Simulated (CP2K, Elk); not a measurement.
An Elk input for a self-consistent single point of ZrBrN (P1, 6 atoms in the cell) (DFT, PBEsol, all-electron FP-LAPW, Elk's shipped species files, default APW+lo basis):

```
tasks
  0

xctype
  22

rgkmax
  7.0

rmtscf
  0.82

stype
  0

swidth
  0.0001

avec
    6.7035105196    0.0000000000    0.0000000000
    0.0000000000    7.6286429514    0.0000000000
    0.0000000000    0.0000000000   16.7088487898

atoms
  3   : nspecies
  'Zr.in'   : spfname
  2   : natoms; atposl, bfcmt below
  -0.0054800000  0.4877510000  0.0943320000    0.0 0.0 0.0
  0.4927550000  0.0058910000  0.8997560000    0.0 0.0 0.0
  'Br.in'   : spfname
  2   : natoms; atposl, bfcmt below
  -0.0189980000  -0.0146250000  0.6694340000    0.0 0.0 0.0
  0.5091100000  0.5137870000  0.3345930000    0.0 0.0 0.0
  'N.in'   : spfname
  2   : natoms; atposl, bfcmt below
  -0.0011940000  -0.0037550000  0.0319400000    0.0 0.0 0.0
  0.5238070000  0.5109500000  0.9699460000    0.0 0.0 0.0

ngridk
  5 4 2
```

**Question.** Give the CP2K input for the same structure, mesh, smearing and functional.

**Answer.** This is the input that was run; spellings and numerical settings could be chosen otherwise.

```
&GLOBAL
  PROJECT bulk
  RUN_TYPE ENERGY_FORCE
  PRINT_LEVEL MEDIUM
&END GLOBAL
&FORCE_EVAL
  METHOD Quickstep
  STRESS_TENSOR ANALYTICAL
  &DFT
    BASIS_SET_FILE_NAME BASIS_MOLOPT
    POTENTIAL_FILE_NAME GTH_POTENTIALS
    &QS
      METHOD GPW
      EPS_DEFAULT 1E-11
    &END QS
    &MGRID
      CUTOFF 500
      REL_CUTOFF 40
      NGRIDS 5
    &END MGRID
    &SCF
      SCF_GUESS ATOMIC
      EPS_SCF 1E-7
      MAX_SCF 100
      ADDED_MOS 9
      &DIAGONALIZATION
        ALGORITHM STANDARD
      &END DIAGONALIZATION
      &MIXING
        METHOD BROYDEN_MIXING
        ALPHA 0.4
        NBUFFER 8
        BETA 1
      &END MIXING
    &END SCF
    &KPOINTS
      SCHEME MONKHORST-PACK 5 4 2
      GAMMA_CENTERED T
    &END KPOINTS
    &XC
      &XC_FUNCTIONAL
        &PBE
          PARAMETRIZATION PBESOL
        &END PBE
      &END XC_FUNCTIONAL
    &END XC
    &PRINT
      &MO
        EIGENVALUES T
        OCCUPATION_NUMBERS T
        NDIGITS 8
        FILENAME mo
        &EACH
          QS_SCF 0
        &END EACH
        ADD_LAST NUMERIC
      &END MO
      &MULLIKEN ON
      &END MULLIKEN
    &END PRINT
  &END DFT
  &SUBSYS
    &CELL
      A 3.54734500 0.00000000 0.00000000
      B 0.00000000 4.03690400 0.00000000
      C 0.00000000 0.00000000 8.84194200
      PERIODIC XYZ
    &END CELL
    &COORD
      SCALED
      Zr      -0.00548000     0.48775100     0.09433200
      Zr       0.49275500     0.00589100     0.89975600
      Br      -0.01899800    -0.01462500     0.66943400
      Br       0.50911000     0.51378700     0.33459300
      N       -0.00119400    -0.00375500     0.03194000
      N        0.52380700     0.51095000     0.96994600
    &END COORD
    &KIND Zr
      BASIS_SET DZVP-MOLOPT-SR-GTH
      POTENTIAL GTH-PBE-q12
    &END KIND
    &KIND Br
      BASIS_SET DZVP-MOLOPT-SR-GTH
      POTENTIAL GTH-PBE-q7
    &END KIND
    &KIND N
      BASIS_SET DZVP-MOLOPT-SR-GTH
      POTENTIAL GTH-PBE-q5
    &END KIND
  &END SUBSYS
  &PRINT
    &FORCES ON
    &END FORCES
    &STRESS_TENSOR ON
    &END STRESS_TENSOR
  &END PRINT
&END FORCE_EVAL
```

Basis, cutoffs, solver keys and any potentials are the target program's own. This input uses DFT PBEsol, GPW, DZVP-MOLOPT-SR-GTH basis, GTH-PBE potentials (GTH_POTENTIALS).

The starting cell comes from a database of computed structures (which also holds hypothetical and non-ambient phases and stackings), without a prior relaxation at this level. Its atoms were displaced at random from the sites of space group no. 59. For this run, on top of that: lattice scaled by 0.98.
